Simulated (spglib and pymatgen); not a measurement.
# CuHgSI in Pna2₁

```cif
data_Cu4Hg4I4S4
_chemical_formula_sum 'Cu4 Hg4 S4 I4'
_space_group_name_H-M_alt 'Pna21'
_space_group_IT_number 33
_space_group_name_Hall 'P 2c -2n'
_cell_length_a 7.21020
_cell_length_b 8.51179
_cell_length_c 7.08468
_cell_angle_alpha 90.000
_cell_angle_beta 90.000
_cell_angle_gamma 90.000
loop_
_space_group_symop_operation_xyz
  'x, y, z'
  '-x, -y, z+1/2'
  '-x+1/2, y+1/2, z+1/2'
  'x+1/2, -y+1/2, z'
loop_
_atom_site_label
_atom_site_type_symbol
_atom_site_symmetry_multiplicity
_atom_site_Wyckoff_symbol
_atom_site_fract_x
_atom_site_fract_y
_atom_site_fract_z
_atom_site_occupancy
Cu1 Cu 4 a 0.08136 0.36028 0.29612 1
Hg1 Hg 4 a 0.03202 0.95179 0.18461 1
S1 S 4 a 0.38699 0.34080 0.37564 1
I1 I 4 a 0.08612 0.37775 0.91010 1
```

Q: Decompose the zone-centre vibrations into irreducible representations and say which are IR or Raman active.

A: Point group mm2, 16 atoms in the primitive cell, 48 modes. Γ = 12A1 + 12A2 + 12B1 + 12B2. Acoustic: A1 + B1 + B2. IR active: 11A1 + 11B1 + 11B2. Raman active: 11A1 + 12A2 + 11B1 + 11B2. Silent: none. (Labels as in phonopy's character tables, standard setting.)

The structure is the DFT-relaxed one (GGA, GGA+U or r2SCAN) of Materials Project entry mp-542426. Worked out with spglib and pymatgen to 0.01 Å.
